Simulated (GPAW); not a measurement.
**Magnetic state of FeCl from several starts**

Aim: find out whether FeCl carries moments, and which collinear order costs least.

Main program and level: GPAW 26.7.0; LDA; plane waves with GPAW's PAW setups, scalar-relativistic.

Report form: the programs' logs are mostly left out.

## 1. The structure

It takes space group F-43m (No. 216, cubic). Conventional cell: a = 5.530 Å, b = 5.530 Å, c = 5.530 Å, α = 90.00°, β = 90.00°, γ = 90.00°. Nearest to Fe lie 4 Cl at 2.39 Å. Cl has 4 Fe at 2.39 Å nearest. invented: CuI (F-43m) with Cl for I, Fe for Cu. Farther neighbours and most contacts between anions are not listed.

The cell is a made-up one and need not be a known phase.

## 2. Run 1 (ferro +)

The parallel start comes first: it fits the smallest cell, keeps the most symmetry and shows whether parallel moments form.

The input, order1.py:

```python
import json
import numpy as np
from ase import Atoms
from ase.parallel import paropen, parprint
from gpaw import GPAW

atoms = Atoms(['Fe', 'Cl'],
    cell=[[0.0, 2.765063, 2.765063],
         [2.765063, 0.0, 2.765063],
         [2.765063, 2.765063, 0.0]],
    scaled_positions=[[0.25, 0.25, 0.25],
         [0.0, 0.0, 0.0]],
    pbc=True,
    magmoms=[4.0, 0.0])
atoms.calc = GPAW(mode={'name': 'pw', 'ecut': 550},
    xc='LDA',
    kpts={'size': (6, 6, 6), 'gamma': True},
    occupations={'name': 'fermi-dirac', 'width': 0.15},
    convergence={'density': 1e-05, 'energy': 1e-05},
    maxiter=200,
    symmetry={'tolerance': 1e-4},
    txt='order1.txt')
e = atoms.get_potential_energy(force_consistent=True)
res = {'free_energy': e, 'energy_sigma0': atoms.get_potential_energy(), 'fermi_energy': atoms.calc.get_fermi_level()}
res['moments'] = atoms.get_magnetic_moments().tolist()
res['total'] = atoms.get_magnetic_moment()
parprint('site moments (muB):', np.round(res['moments'], 3))
parprint(f"total moment: {res['total']:.3f} muB")
parprint(f'free energy: {e:.6f} eV')
atoms.calc.write('order1.gpw')
with paropen('results.json', 'w') as f:
    json.dump(res, f)
```

Command:

```sh
$ OMP_NUM_THREADS=1 mpirun -n 2 gpaw python order1.py > order1.log
```

Elapsed: 7.1 s, on 2 MPI ranks of Intel Xeon 6975P-C (Granite Rapids), shared host; peak memory 0.37 GiB; 14 s of CPU time.

This step gave:

```yaml
magnetization: 3.045 μB
final_state: ferromagnetic
largest_moment: 2.787 μB
```

After 14 cycles the largest moment stands at 2.79 μB.

## 3. Start 2: antiferro q=(0,1/2,1/2) +-

An opposed order shows whether the pairs that it reverses prefer unlike signs.

This order needs a doubled cell of 4 atoms. Its mesh is chosen so that both cells sample the same points.

The input, order2.py:

```python
import json
import numpy as np
from ase import Atoms
from ase.parallel import paropen, parprint
from gpaw import GPAW

atoms = Atoms(['Fe', 'Fe', 'Cl', 'Cl'],
    cell=[[0.0, 2.765063, 2.765063],
         [5.530126, 0.0, 5.530126],
         [5.530126, 2.765063, 2.765063]],
    scaled_positions=[[0.25, 0.0, 0.25],
         [0.25, 0.5, 0.25],
         [0.0, 0.0, 0.0],
         [0.0, 0.5, 0.0]],
    pbc=True,
    magmoms=[4.0, -4.0, 0.0, 0.0])
atoms.calc = GPAW(mode={'name': 'pw', 'ecut': 550},
    xc='LDA',
    kpts={'size': (6, 3, 6), 'gamma': True},
    occupations={'name': 'fermi-dirac', 'width': 0.15},
    convergence={'density': 1e-05, 'energy': 1e-05},
    maxiter=200,
    symmetry={'tolerance': 1e-4},
    txt='order2.txt')
e = atoms.get_potential_energy(force_consistent=True)
res = {'free_energy': e, 'energy_sigma0': atoms.get_potential_energy(), 'fermi_energy': atoms.calc.get_fermi_level()}
res['moments'] = atoms.get_magnetic_moments().tolist()
res['total'] = atoms.get_magnetic_moment()
parprint('site moments (muB):', np.round(res['moments'], 3))
parprint(f"total moment: {res['total']:.3f} muB")
parprint(f'free energy: {e:.6f} eV')
atoms.calc.write('order2.gpw')
with paropen('results.json', 'w') as f:
    json.dump(res, f)
```

Command:

```sh
$ OMP_NUM_THREADS=1 mpirun -n 2 gpaw python order2.py > order2.log
```

The job ended after 75 s (2 MPI ranks; peak memory 0.61 GiB; 2.5 min of CPU time).

The program warns that the cell vectors are strongly skewed. A reduced cell would be the safer input.

Spin moment in the augmentation sphere by atom:

```tsv
atom	spin moment in the augmentation sphere (μB)
Fe1	2.59
Fe2	-2.59
Cl3	0.00
Cl4	0.00
```

Read from the output:

| Quantity | Value |
| --- | --- |
| magnetization | 0 μB |
| final state | antiferromagnetic |

It lies 168 meV a seeded atom over the first start, and its largest moment is 2.59 μB against 2.79 μB.

## 4. Run 3 (antiferro q=(0,0,1/2) +-)

Reversing part of the moments tests the sign of the couplings between them.

This order needs a doubled cell of 4 atoms. Its mesh is chosen so that both cells sample the same points.

order3.py is the script of step 3 with these lines changed:

```diff
@@ -8,8 +8,8 @@
     cell=[[0.0, 2.765063, 2.765063],
-         [5.530126, 0.0, 5.530126],
-         [5.530126, 2.765063, 2.765063]],
-    scaled_positions=[[0.25, 0.0, 0.25],
-         [0.25, 0.5, 0.25],
+         [2.765063, 0.0, 2.765063],
+         [5.530126, 5.530126, 0.0]],
+    scaled_positions=[[0.25, 0.25, 0.125],
+         [0.25, 0.25, 0.625],
          [0.0, 0.0, 0.0],
-         [0.0, 0.5, 0.0]],
+         [0.0, 0.0, 0.5]],
     pbc=True,
@@ -18,3 +18,3 @@
     xc='LDA',
-    kpts={'size': (6, 3, 6), 'gamma': True},
+    kpts={'size': (6, 6, 3), 'gamma': True},
     occupations={'name': 'fermi-dirac', 'width': 0.15},
@@ -23,3 +23,3 @@
     symmetry={'tolerance': 1e-4},
-    txt='order2.txt')
+    txt='order3.txt')
 e = atoms.get_potential_energy(force_consistent=True)
@@ -31,3 +31,3 @@
 parprint(f'free energy: {e:.6f} eV')
-atoms.calc.write('order2.gpw')
+atoms.calc.write('order3.gpw')
 with paropen('results.json', 'w') as f:
```

Command:

```sh
$ OMP_NUM_THREADS=1 mpirun -n 2 gpaw python order3.py > order3.log
```

It took 36 s on 2 MPI ranks; peak memory 0.49 GiB.

Spin moment in the augmentation sphere by atom:

```tsv
atom	spin moment in the augmentation sphere (μB)
Fe1	2.64
Fe2	-2.64
Cl3	0.03
Cl4	-0.03
```

This step gave:

- magnetization: 0 μB
- final state: antiferromagnetic

It lies 124 meV a seeded atom over the first start, and its largest moment is 2.64 μB against 2.79 μB.

## 5. Start 4: no spin polarisation

This run holds no moments, which gives a state to set the others against.

The input, nospin.py:

```python
import json
import numpy as np
from ase import Atoms
from ase.parallel import paropen, parprint
from gpaw import GPAW

atoms = Atoms(['Fe', 'Cl'],
    cell=[[0.0, 2.765063, 2.765063],
         [2.765063, 0.0, 2.765063],
         [2.765063, 2.765063, 0.0]],
    scaled_positions=[[0.25, 0.25, 0.25],
         [0.0, 0.0, 0.0]],
    pbc=True)
atoms.calc = GPAW(mode={'name': 'pw', 'ecut': 550},
    xc='LDA',
    kpts={'size': (6, 6, 6), 'gamma': True},
    occupations={'name': 'fermi-dirac', 'width': 0.15},
    convergence={'density': 1e-05, 'energy': 1e-05},
    maxiter=200,
    symmetry={'tolerance': 1e-4},
    txt='nospin.txt')
e = atoms.get_potential_energy(force_consistent=True)
res = {'free_energy': e, 'energy_sigma0': atoms.get_potential_energy(), 'fermi_energy': atoms.calc.get_fermi_level()}
parprint(f'free energy: {e:.6f} eV')
atoms.calc.write('nospin.gpw')
with paropen('results.json', 'w') as f:
    json.dump(res, f)
```

Command:

```sh
$ OMP_NUM_THREADS=1 mpirun -n 2 gpaw python nospin.py > nospin.log
```

Run time: 4.7 s. Hardware: 2 MPI ranks; peak memory 0.35 GiB; 9.2 s of CPU time.

Read from the output:

```yaml
final_state: non-magnetic (no spin polarisation)
```

It lies 881 meV a seeded atom over the first start.

## 6. An attempt with other settings

An input with a fault is tried, to see how the program answers.

The input, run.py:

```python
import json
import numpy as np
from ase import Atoms
from ase.parallel import paropen, parprint
from gpaw import GPAW

atoms = Atoms(['Fe', 'Cl'],
    cell=[[0.0, 2.765063, 2.765063],
         [2.765063, 0.0, 2.765063],
         [2.765063, 2.765063, 0.0]],
    scaled_positions=[[0.25, 0.25, 0.25],
         [0.0, 0.0, 0.0]],
    pbc=True,
    magmoms=[4.0, 0.0])
atoms.calc = GPAW(mode={'name': 'pw', 'ecut': 550},
    xc='LDA',
    kpts={'size': (1, 1, 1), 'gamma': True},
    occupations={'name': 'fermi-dirac', 'width': 0.15},
    convergence={'density': 1e-05, 'energy': 1e-05},
    maxiter=100,
    symmetry={'tolerance': 1e-4},
    txt='run.txt')
e = atoms.get_potential_energy(force_consistent=True)
res = {'free_energy': e, 'energy_sigma0': atoms.get_potential_energy(), 'fermi_energy': atoms.calc.get_fermi_level()}
res['moments'] = atoms.get_magnetic_moments().tolist()
res['total'] = atoms.get_magnetic_moment()
parprint('site moments (muB):', np.round(res['moments'], 3))
parprint(f"total moment: {res['total']:.3f} muB")
parprint(f'free energy: {e:.6f} eV')
atoms.calc.write('run.gpw')
with paropen('results.json', 'w') as f:
    json.dump(res, f)
```

Command:

```sh
$ OMP_NUM_THREADS=1 mpirun -n 2 gpaw python run.py > run.log
```

Run time: 3.6 s. Hardware: 2 MPI ranks; peak memory 0.33 GiB.

Convergence was reached, yet the input spoils the result.

The fault in the input: one k-point for a small cell.

The largest moment is 3.37 μB against 2.79 μB in the first run, and the free energy lies +4.49 eV from it.

A single point can't sample the zone of a small cell; the mesh must follow the cell's size.

## 7. Ranking

These are free energies at a smearing of 0.15 eV, so its entropy term is in the differences. They are divided by the number of seeded atoms, so that cells of unlike size compare. Wavevectors q in the names are fractions of the reciprocal vectors of the first run's cell.

Orders:

```tsv
start	final state	typed order kept	energy over the lowest (meV a seeded atom)	largest site moment (μB)	net moment (μB a primitive cell)	mesh matched	CPU time (s)
ferro +	ferromagnetic	yes	0	2.787	3.045	yes	13.79
antiferro q=(0,1/2,1/2) +-	antiferromagnetic	yes	167.7	2.589	0	yes	149.6
antiferro q=(0,0,1/2) +-	antiferromagnetic	yes	123.7	2.645	0	yes	71.11
no spin polarisation	non-magnetic	-	880.8	0	0	yes	9.15
```

## 8. What came out

```
lowest state found                 : ferromagnetic (typed ferro +)
largest site moment                : 2.79 μB
next state                         : antiferromagnetic, 124 meV a seeded atom higher
energy gained by spin polarisation : 881 meV a seeded atom
```

**Reading.** The lowest state found is ferromagnetic, reached from the start ferro +, with moments up to 2.79 μB. The next state costs 124 meV a seeded atom. Forming the largest moments gains far more than ordering them, so they should outlast the ordering temperature. This is the lowest of 4 finished starts, no proof of the ground state.

[Logs and program files are shortened in this print: banners, set-up blocks, solver, clock and traceback lines can be left out without a mark of their own.]

[Logs are printed without paths, hosts, clocks, repeated set-up lines and the standing remarks that a program may print on its own settings, such as how far it seeks lower states.]

[Hosts, paths, dates, database ids (printed as entryN), source tags and the programs' standing remarks are cut or masked in the printed files.]

[Where a cell is said to come from a database of computed structures, the database is the Materials Project.]
